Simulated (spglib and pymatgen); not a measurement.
```cif
data_Cd2Ce2In2
_chemical_formula_sum 'Ce2 Cd2 In2'
_space_group_name_H-M_alt 'P-3m1'
_space_group_IT_number 164
_space_group_name_Hall '-P 3 2"'
_cell_length_a 4.93525
_cell_length_b 4.93525
_cell_length_c 7.85334
_cell_angle_alpha 90.000
_cell_angle_beta 90.000
_cell_angle_gamma 120.000
loop_
_atom_site_label
_atom_site_type_symbol
_atom_site_symmetry_multiplicity
_atom_site_Wyckoff_symbol
_atom_site_fract_x
_atom_site_fract_y
_atom_site_fract_z
_atom_site_occupancy
Ce1 Ce 2 c 0.00000 0.00000 0.26328 1
Cd1 Cd 2 d 0.66667 0.33333 0.47237 1
In1 In 2 d 0.66667 0.33333 0.05280 1
```

### Question
Which lines does a powder of this crystal give with Mo Kα radiation (λ = 0.71073 Å)?

### Answer
Simulated powder pattern, Mo Kα, λ = 0.71073 Å (kinematic, ideal powder, no thermal factors, no anomalous dispersion; the 30 strongest lines at most, above 1 %, up to 2θ = 45°):

```
2θ (°)  d (Å)  I/Imax (%)                    hkl
------  -----  ----------  ---------------------
10.38   3.927         2.8                 (0002)
10.86   3.754         8.9  (0 1 -1 1)+(1 0 -1 1)
14.12   2.892         100  (0 1 -1 2)+(1 0 -1 2)
16.56   2.468          80             (1 1 -2 0)
18.32   2.232          19  (1 0 -1 3)+(0 1 -1 3)
19.59   2.089         3.2             (1 1 -2 2)
20.86   1.963         6.3                 (0004)
21.83   1.877          31  (2 0 -2 2)+(0 2 -2 2)
22.98   1.784         3.0  (1 0 -1 4)+(0 1 -1 4)
24.79   1.655         7.9  (0 2 -2 3)+(2 0 -2 3)
26.75   1.536          18             (1 1 -2 4)
27.52   1.494          31  (1 2 -3 2)+(2 1 -3 2)
27.90   1.474         8.3  (0 1 -1 5)+(1 0 -1 5)
28.89   1.425          16             (3 0 -3 0)
29.96   1.375         8.7  (2 1 -3 3)+(1 2 -3 3)
31.11   1.325         3.7             (1 1 -2 5)
32.61   1.266         5.0  (2 0 -2 5)+(0 2 -2 5)
32.99   1.252         2.5  (0 1 -1 6)+(1 0 -1 6)
33.48   1.234          10             (2 2 -4 0)
35.90   1.153         7.2  (3 0 -3 4)+(0 3 -3 4)
36.50   1.135          13  (3 1 -4 2)+(1 3 -4 2)
36.79   1.126         6.7  (1 2 -3 5)+(2 1 -3 5)
38.23   1.085         4.4  (1 0 -1 7)+(0 1 -1 7)
38.43   1.080         3.8  (1 3 -4 3)+(3 1 -4 3)
39.77   1.045         5.1             (2 2 -4 4)
40.32   1.031         4.6  (0 4 -4 2)+(4 0 -4 2)
41.92   0.993         3.2  (0 2 -2 7)+(2 0 -2 7)
43.87   0.951         6.8  (2 3 -5 2)+(3 2 -5 2)
44.12   0.946         3.6  (3 1 -4 5)+(1 3 -4 5)
44.79   0.933         7.6             (4 1 -5 0)
```

Structure: Materials Project mp-1227074, relaxed with DFT. Analysis: spglib and pymatgen, 0.01 Å.
